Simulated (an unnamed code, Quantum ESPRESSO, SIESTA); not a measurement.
# Ge₃Pd (P1, 4 atoms in the cell) computed with different codes at matched settings

Self-consistent single point.

```
CELL_PARAMETERS angstrom
      4.14202     0.00000     0.00000
      0.00000     4.14202     0.00000
      0.00000     0.00000     4.14202
ATOMIC_POSITIONS crystal
  Ge 0.00127 0.49998 0.50067
  Ge 0.50090 0.99991 0.50202
  Ge 0.50431 0.49968 0.00060
  Pd 0.99351 0.00042 0.99671
```

Shared settings, as the unnamed code writes them: kpoints.mp_grid.grid = 5 5 5; magnetization.spin_orbit = true; scf.occupations.method = gaussian; scf.occupations.width = 0.02 Ry. Potentials and cutoffs stand in the table.

```json
[
 {"code": "Quantum ESPRESSO", "model": "PBEsol, spin-orbit coupling, PSlibrary fully relativistic PAW (PBE) pseudopotentials", "pressure (GPa)": "-4.55", "largest force (eV/Å)": "0.050", "cutoff": "45 Ry"},
 {"code": "SIESTA", "model": "GGA PBEsol with spin-orbit coupling, numerical atomic orbitals DZP, PseudoDojo PBEsol fully relativistic norm-conserving potentials (rewritten from UPF to PSML)", "pressure (GPa)": "–", "largest force (eV/Å)": "0.069", "cutoff": "grid 300 Ry"},
 {"code": "unnamed code", "model": "PBEsol with spin-orbit coupling, PAW files made with PBE", "pressure (GPa)": "-4.67", "largest force (eV/Å)": "0.048", "cutoff": "30.9 Ry"}
]
```

Size of the force on each atom (eV/Å): Sizes of forces hide their directions.

| code | Ge1 | Ge2 | Ge3 | Pd4 |
|---|---|---|---|---|
| Quantum ESPRESSO | 0.050 | 0.015 | 0.032 | 0.022 |
| SIESTA | 0.069 | 0.028 | 0.046 | 0.003 |
| unnamed code | 0.048 | 0.011 | 0.028 | 0.030 |

A dash marks a value that a program does not give, or that is left out as unsure.

The spread over the programs that give each value: pressure within 0.12 GPa; largest force within 0.021 eV/Å.

SIESTA uses small atom-centred bases, whose incompleteness enters pressures, forces and empty levels differently from a plane-wave cutoff. The unnamed code's pressure is given at a fixed set of plane waves, as the other plane-wave codes print theirs; with its correction for the finite basis it is -4.62 GPa.

The starting cell comes from a database of computed structures (which also holds hypothetical and non-ambient phases and stackings), without a prior relaxation at this level. Its atoms were displaced at random from the sites of space group no. 221.

Keys are those of the unnamed code.
